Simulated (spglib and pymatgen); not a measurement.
Space group I4/mcm (No. 140); a = b = 6.678 Å, c = 5.241 Å, α = β = γ = 90.00°

```json
[
 {"atom": "Hf", "site": "8h", "symmetry": "m.2m", "x": "0.3465", "y": "0.1535", "z": "0.0000"},
 {"atom": "Ga", "site": "4a", "symmetry": "422", "x": "0.0000", "y": "0.0000", "z": "0.2500"}
]
```

**Question.** List all atoms of the conventional cell.

**Answer.** 12 atoms, in fractional coordinates:

```tsv
atom	x	y	z
Hf	0.1535	0.3465	0.5000
Hf	0.1535	0.6535	0.0000
Hf	0.3465	0.1535	0.0000
Hf	0.3465	0.8465	0.5000
Hf	0.6535	0.1535	0.5000
Hf	0.6535	0.8465	0.0000
Hf	0.8465	0.3465	0.0000
Hf	0.8465	0.6535	0.5000
Ga	0.0000	0.0000	0.2500
Ga	0.0000	0.0000	0.7500
Ga	0.5000	0.5000	0.2500
Ga	0.5000	0.5000	0.7500
```

Structure: Materials Project mp-30572, relaxed with DFT. Analysis: spglib and pymatgen, 0.01 Å.
